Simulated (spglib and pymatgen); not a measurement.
```
TmIr2
1.0
    0.00000     3.74591     3.74591
    3.74591     0.00000     3.74591
    3.74591     3.74591     0.00000
Tm Ir
2 4
Direct
  0.00000   0.00000   0.00000
  0.25000   0.25000   0.25000
  0.12500   0.62500   0.62500
  0.62500   0.62500   0.12500
  0.62500   0.12500   0.62500
  0.62500   0.62500   0.62500
```

### Question
Compute the reciprocal basis b1, b2, b3 (a_i·b_j = 2π δ_ij).

### Answer
rows in 1/Å:
```
-0.8387   0.8387   0.8387
 0.8387  -0.8387   0.8387
 0.8387   0.8387  -0.8387
```

Zone volume 2.360 Å⁻³.

### Question
How many irreducible k-points remain of a Γ-centred 5×5×5 mesh, with time reversal?

### Answer
10 of 125.

### Question
Give a standard band path and its points in this reciprocal basis.

### Answer
One answer among several that fit: the path of Hinuma et al. (seekpath, lattice type cF2): Γ–X, X–U, K–Γ, Γ–L, L–W, W–X.

```csv
point,k1,k2,k3
Γ,0.0000,0.0000,0.0000
X,0.5000,0.0000,0.5000
U,0.6250,0.2500,0.6250
K,0.3750,0.3750,0.7500
L,0.5000,0.5000,0.5000
W,0.5000,0.2500,0.7500
```

Coordinates from mp-30743 of the Materials Project (computed, not measured). By spglib and pymatgen, symprec 0.01 Å.
